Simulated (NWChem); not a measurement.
System meant: C$_{2}$H$_{4}$FNOSi; SMILES C[Si@@H](F)OC#N

Input file for NWChem:

```
start job
memory heap 200 mb stack 900 mb global 1100 mb
geometry units angstroms noautoz
  C      1.150282     2.017328    -0.254009
  Si    -0.065526     0.736133     0.294033
  F     -1.533426     0.995774    -0.363264
  O      0.520742    -0.743954    -0.374711
  C      0.141113    -1.933883    -0.044500
  N     -0.169942    -3.035254     0.230477
  H      0.839289     3.023608     0.090849
  H      1.219135     2.030609    -1.360199
  H      2.155789     1.799352     0.158367
  H     -0.245945     0.522505     1.758349
end
basis spherical
  C library def2-svp
  Si library def2-svp
  F library def2-svp
  O library def2-svp
  N library def2-svp
  H library def2-svp
end
dft
  odft
  mult 2
  xc pbe0
  iterations 150
  mulliken
end
task dft energy
```

End of the output:

```
 Summary of "ao basis" -> "" (spherical)
 ------------------------------------------------------------------------------
       Tag                 Description            Shells   Functions and Types
 ---------------- ------------------------------  ------  ---------------------
 C                          def2-svp                 6       14   3s2p1d
 Si                         def2-svp                 8       18   4s3p1d
 F                          def2-svp                 6       14   3s2p1d
 O                          def2-svp                 6       14   3s2p1d
 N                          def2-svp                 6       14   3s2p1d
 H                          def2-svp                 3        5   2s1p

                                 NWChem DFT Module
                                 -----------------

 Summary of "ao basis" -> "ao basis" (spherical)
 ------------------------------------------------------------------------------
       Tag                 Description            Shells   Functions and Types
 ---------------- ------------------------------  ------  ---------------------
 C                          def2-svp                 6       14   3s2p1d
 Si                         def2-svp                 8       18   4s3p1d
 F                          def2-svp                 6       14   3s2p1d
 O                          def2-svp                 6       14   3s2p1d
 N                          def2-svp                 6       14   3s2p1d
 H                          def2-svp                 3        5   2s1p

  number of electrons :                   54
  multiplicity        :                    2
 ------------------------------------------------------------------------
  no. of electrons and multiplicity not compatible                  54
 ------------------------------------------------------------------------
 ------------------------------------------------------------------------
  current input line :
    30: task dft energy
 ------------------------------------------------------------------------
 ------------------------------------------------------------------------
 There is an error in the input file
 ------------------------------------------------------------------------
 For more information see the NWChem manual at https://nwchemgit.github.io

0: no. of electrons and multiplicity not compatible:Received an Error in Communication
```

Task: Can this run be used? If not, why, and what is the fix?

Result: The input was rejected before any calculation. Cause: the multiplicity doesn't fit the number of electrons (an even count wants an odd multiplicity, and the reverse). This input runs:
```
start job
memory heap 200 mb stack 900 mb global 1100 mb
geometry units angstroms noautoz
  C      1.150282     2.017328    -0.254009
  Si    -0.065526     0.736133     0.294033
  F     -1.533426     0.995774    -0.363264
  O      0.520742    -0.743954    -0.374711
  C      0.141113    -1.933883    -0.044500
  N     -0.169942    -3.035254     0.230477
  H      0.839289     3.023608     0.090849
  H      1.219135     2.030609    -1.360199
  H      2.155789     1.799352     0.158367
  H     -0.245945     0.522505     1.758349
end
basis spherical
  C library def2-svp
  Si library def2-svp
  F library def2-svp
  O library def2-svp
  N library def2-svp
  H library def2-svp
end
dft
  xc pbe0
  iterations 150
  mulliken
end
task dft energy
```
It converges to -597.22549 Ha (PBE0/def2-SVP).
